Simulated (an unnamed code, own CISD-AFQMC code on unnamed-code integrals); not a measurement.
H2B, SMILES `[BH2-]` (near-degenerate triplet) (charge -1, multiplicity 3). This triplet lies within 0.05 eV of the relaxed singlet at the level composite: frozen-core CCSD(T) with HF/aug-cc-pV5Z and the correlation energy extrapolated as X^-3 from aug-cc-pVQZ and aug-cc-pV5Z, plus phaseless AFQMC minus CCSD(T) in aug-cc-pVTZ // PBE0-D3(BJ)/def2-TZVPD (unnamed code), with a statistical error of ±0.01 eV.

Cartesian coordinates (Å):
SMILES: [BH2-]
```xyz
3

B     -0.0012     0.3474     0.0000
H     -1.0905    -0.1775     0.0000
H      1.0917    -0.1700     0.0000
```
Charge -1, spin multiplicity 3.

Frozen-core energies in aug-cc-pVDZ from the unnamed code at a geometry from PBE0-D3(BJ)/def2-TZVPD; the HF reference has <S^2> = 2.01 and the T1 diagnostic is 0.018.

```tsv
level	energy (Ha)
HF	-25.73870
MP2	-25.82667
CCSD	-25.84767
```

### Question
Estimate the energies of CCSD(T), CCSDT, CCSDT(Q), phaseless AFQMC, CISD trial (own CISD-AFQMC code on the unnamed code integrals; ±0.11 mHa) and CCSDTQ, and give each level's difference from CCSDTQ.

### Answer

| level | energy (Ha) | difference from CCSDTQ (mHa) |
|---|---|---|
| MP2 | -25.82667 | 24.65 |
| CCSD | -25.84767 | 3.65 |
| CCSD(T) | -25.85049 | 0.83 |
| CCSDT | -25.85120 | 0.12 |
| CCSDT(Q) | -25.85131 | 0.01 |
| phaseless AFQMC, CISD trial (own CISD-AFQMC code on the unnamed code integrals; ±0.11 mHa) | -25.85102 | 0.30 |
| CCSDTQ | -25.85132 | 0.00 |
